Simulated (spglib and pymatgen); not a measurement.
Space group Pnma (No. 62); a = 7.656 Å, b = 4.650 Å, c = 8.807 Å, α = β = γ = 90.00°

| atom | site | symmetry | x | y | z |
|---|---|---|---|---|---|
| Eu | 4c | .m. | 0.0337 | 0.2500 | 0.6773 |
| Mg | 4c | .m. | 0.1366 | 0.2500 | 0.0598 |
| Ag | 4c | .m. | 0.2712 | 0.2500 | 0.3757 |

In the conventional cell, repeated periodically, the Ag atom at (0.2712, 0.2500, 0.3757) of the first cell is replaced by Sc; no atom relaxes.

Q: What space group results, and how do the sites split?

A: Monoclinic, point group m (order 2, from 8), Pearson symbol mP12. Sites in one of the equivalent settings:

Space group Pm (No. 6); a = 7.656 Å, b = 4.650 Å, c = 8.807 Å, α = 90.00°, β = 90.00°, γ = 90.00°

```
atom  site  symmetry       x       y       z
----  ----  --------  ------  ------  ------
Eu      1a         m  0.5337  0.0000  0.8227
Eu      1b         m  0.4663  0.5000  0.1773
Eu      1b         m  0.9663  0.5000  0.3227
Eu      1a         m  0.0337  0.0000  0.6773
Mg      1a         m  0.6366  0.0000  0.4402
Mg      1b         m  0.3634  0.5000  0.5598
Mg      1b         m  0.8634  0.5000  0.9402
Mg      1a         m  0.1366  0.0000  0.0598
Ag      1a         m  0.7712  0.0000  0.1243
Ag      1b         m  0.2288  0.5000  0.8757
Ag      1b         m  0.7288  0.5000  0.6243
Sc      1a         m  0.2712  0.0000  0.3757
```

The structure is the DFT-relaxed one (GGA, GGA+U or r2SCAN) of Materials Project entry mp-1212683. By spglib and pymatgen, symprec 0.01 Å.
